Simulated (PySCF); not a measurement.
Gas-phase reaction: TaCl₃NH + HOCl + N → TaCl₄NH₂ + NO

Method: PySCF energies plus ideal-gas RRHO corrections (1 bar). † marks an energy on the PBE0/def2-TZVP geometry and frequencies. MP2 and CCSD(T) freeze the core. Open shells (unrestricted): N (multiplicity 4), NO (multiplicity 2, electronic degeneracy 4); the rest are closed-shell singlets. Spin-orbit splitting is ignored; it lowers the true energy and changes the entropy of NO. Ta: scalar-relativistic def2 core potential, no spin-orbit coupling. TaCl₃NH, TaCl₄NH₂: computed as isolated molecules; such fragments, hydroxides, amides, oligomers or adducts are transient or little studied in the gas. MP2 isn't extrapolated to the basis-set limit; its ΔH°(298 K) is -492.8 kJ in def2-SVP and -490.9 kJ in def2-TZVPP. CCSD(T) isn't extrapolated to the basis-set limit. The harmonic model lacks anharmonicity and excited electronic states, which grow with temperature; levels with a mode under 35 cm⁻¹ are left out. Soft modes under 120 cm⁻¹ make the harmonic entropy rough for TaCl₃NH, TaCl₄NH₂.

```json
[
 {"level": "CCSD(T)/def2-SVP†", "ΔE electronic, kJ": "-510", "ΔH°(298 K), kJ": "-499", "ΔS°(298 K), J/K": "-135", "ΔG°(600 K), kJ": "-419"},
 {"level": "M06-2X/def2-TZVP†", "ΔE electronic, kJ": "-528", "ΔH°(298 K), kJ": "-517", "ΔS°(298 K), J/K": "-135", "ΔG°(600 K), kJ": "-437"},
 {"level": "MP2/def2-SVP†", "ΔE electronic, kJ": "-503", "ΔH°(298 K), kJ": "-493", "ΔS°(298 K), J/K": "-135", "ΔG°(600 K), kJ": "-412"},
 {"level": "PBE/def2-TZVP†", "ΔE electronic, kJ": "-566", "ΔH°(298 K), kJ": "-555", "ΔS°(298 K), J/K": "-135", "ΔG°(600 K), kJ": "-475"},
 {"level": "PBE0/def2-QZVP†", "ΔE electronic, kJ": "-534", "ΔH°(298 K), kJ": "-524", "ΔS°(298 K), J/K": "-135", "ΔG°(600 K), kJ": "-444"},
 {"level": "ωB97M-V/def2-TZVP†", "ΔE electronic, kJ": "-542", "ΔH°(298 K), kJ": "-532", "ΔS°(298 K), J/K": "-135", "ΔG°(600 K), kJ": "-451"},
 {"level": "ωB97X-V/def2-TZVP†", "ΔE electronic, kJ": "-552", "ΔH°(298 K), kJ": "-542", "ΔS°(298 K), J/K": "-135", "ΔG°(600 K), kJ": "-461"}
]
```
ΔH° is lowest at PBE/def2-TZVP† and highest at MP2/def2-SVP†. No reference value is set beside these.
